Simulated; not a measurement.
Job for the program: U-wB97X-V/cc-pV(T+d)Z on SiF, 2S+1 = 2, a point of a bond scan (R = 1.619 Å). Files ending in .json are basis or fitting sets from the Basis Set Exchange.

Input for the program:
```yaml
crystal:
  periodic: [false, false, false]
  atoms:
    - {symbol: Si, position_ang: [-0.00000000, -0.00000000, -0.63347173]}
    - {symbol: F, position_ang: [0.00000000, 0.00000000, 0.98540047]}
basis:
  gaussian:
    orbitals: cc-pV_T+d_Z.json
hamiltonian:
  xc: {name: wB97X-V}
magnetization: {spin_polarized: true, initial_magnetization: 1}
```

Output:

```
WARN dft: RAYON_NUM_THREADS=1 ignored (pool sized by the plan → 1); use --threads N
Functional definition: wB97X-V
integrals: 0.02 GiB planned
463 factors; their error is unknown
integrals: 0.05 GiB planned
79 factors; integrals over basis functions are off by at most 1.3e-4 eV
mean field: 0.25 GiB planned
mean field evaluation 1: about -10591.0898 eV, gradient 2.2e1 eV
mean field evaluation 2: about -10590.3063 eV, gradient 3.1e1 eV
mean field evaluation 4: about -10592.6884 eV, gradient 2.5e-1 eV
mean field evaluation 8: about -10592.7218 eV, gradient 1.0e-2 eV
mean field evaluation 16: about -10592.7218 eV, gradient 8.0e-5 eV
mean field -10592.72178087 eV, -389.2753454423 hartree, gradient 8.0e-5 eV, S^2 0.755753; 0 other end points of the search recorded, 0 dependent functions left out
reference -10592.72178108 eV, -389.2753454499 hartree; 12, 11 occupied and 57, 58 virtual orbitals, 463 factors
Total energy: -10592.72178108 eV, -389.2753454499 hartree
```

The calculation finished and met its thresholds.

Cost: very roughly 2.9 core-seconds.
